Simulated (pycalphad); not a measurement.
All values are pycalphad results on the COST 507 light-alloy database (1999) (1 atm), not direct measurements. No gas phase is included, though pure Zn would boil below 1450 K. These are 1990s assessments: newer ones move some temperatures and phases. Kinetics are ignored, which matters at the lower temperatures.

Task: How does the equilibrium phase assembly of Zn-3.774Cr (wt.%) change on cooling from 1450 K to 370 K?

Result: 
| T (K) | phases above | phases below |
|---|---|---|
| 1149.2 | liquid | bcc + liquid |
| 761.4 | bcc + liquid | CRZN13 + liquid |
| 736.5 | CRZN13 + liquid | CRZN17 + liquid |
| 692.5 | CRZN17 + liquid | CRZN17 + hcp (Zn) |
Changes were sought between steps of 40 K, so a narrower field can be missed.

Database names, with the compositions (at.%) that they take in these runs: CRZN17: Zn 94 Cr 6.
